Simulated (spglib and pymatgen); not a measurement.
Film: ErMgGa, P-62m (No. 189), a = b = 7.1789 Å, c = 4.3875 Å, α = β = 90.00°, γ = 120.00°.

Substrate: CaF2, Fm-3m (No. 225), a = b = c = 5.5160 Å, α = β = γ = 90.00°; face (111).

Find a small coincidence cell for low-index faces of ErMgGa on CaF2 (111), and its misfit.

This is not unique; one that fits is lattice matching after Zur and McGill, cells up to 250 Å², about 3 % in length and 1 % in angle, strain as put on the film; geometry alone, chemistry at the interface ignored.

```csv
film face,film meshes,substrate meshes,area (Å²),side 1 (Å),side 2 (Å),angle (°),strain 1 (%),strain 2 (%)
(001),4,13,171.3,14.06,14.06,60.0,-2.1,-2.1
(100),none,–,–,–,–,–,–,–
(110),none,–,–,–,–,–,–,–
(101),none,–,–,–,–,–,–,–
```

CaF2: Structure: Materials Project mp-2741, relaxed with DFT.

Coordinates from mp-1207050 of the Materials Project (computed, not measured). Analysis: spglib and pymatgen, 0.01 Å.
